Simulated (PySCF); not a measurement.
Gas-phase reaction: WCl6 + 6 ClF ⇌ WF6 + 6 Cl2

Computed with PySCF and rigid-rotor harmonic-oscillator thermochemistry at 1 bar. † marks an energy on the PBE0/def2-TZVP geometry and frequencies. All species are closed-shell singlets. B3LYP is the form with VWN-RPA correlation. W: scalar-relativistic def2 core potential, no spin-orbit coupling. The harmonic model lacks anharmonicity and excited electronic states, which grow with temperature; levels with a mode under 35 cm⁻¹ are left out. Soft modes under 120 cm⁻¹ make the harmonic entropy rough for WCl6.

```tsv
level	ΔE electronic, kJ	ΔH°(298 K), kJ	ΔS°(298 K), J/K	ΔG°(1200 K), kJ
B3LYP/def2-TZVP†	-935	-932	-36	-885
PBE/def2-TZVP†	-889	-886	-36	-839
r2SCAN/def2-TZVP†	-921	-918	-36	-871
LDA/def2-TZVP†	-890	-887	-36	-839
ωB97M-V/def2-TZVP†	-935	-932	-36	-885
```
ΔH° is lowest at ωB97M-V/def2-TZVP† and highest at PBE/def2-TZVP†. No reference value is set beside these.
